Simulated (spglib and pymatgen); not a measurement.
## Er₆FeSb₂ in P-62m

Space group P-62m (No. 189); a = b = 8.1163 Å, c = 4.1371 Å, α = β = 90.00°, γ = 120.00°

```
atom  site  symmetry       x       y       z
----  ----  --------  ------  ------  ------
Er      3g       m2m  0.7631  0.7631  0.5000
Er      3f       m2m  0.0000  0.6027  0.0000
Fe      1a      -62m  0.0000  0.0000  0.0000
Sb      2d      -6..  0.3333  0.6667  0.5000
```

Problem. Describe the stacking of atomic layers parallel to (100) and the surface mesh of an ideal cut.

Solution. Surface mesh 4.137 Å × 8.116 Å, angle 90.0°, area 33.58 Å². The stacking repeats (up to a lateral shift) every 7.029 Å. Layers (atoms within 0.1 Å grouped), per mesh:

| layer | height (Å) | atoms | gap to next (Å) |
|---|---|---|---|
| 1 | 0.00 | Er | 0.68 |
| 2 | 0.68 | Sb | 0.45 |
| 3 | 1.13 | Er | 1.44 |
| 4 | 2.57 | Er | 0.45 |
| 5 | 3.02 | Sb | 0.68 |
| 6 | 3.70 | Er | 1.67 |
| 7 | 5.36 | Er2 Fe | 1.67 |

The structure is the DFT-relaxed one (GGA, GGA+U or r2SCAN) of Materials Project entry mp-1206054. Analysis: spglib and pymatgen, 0.01 Å.
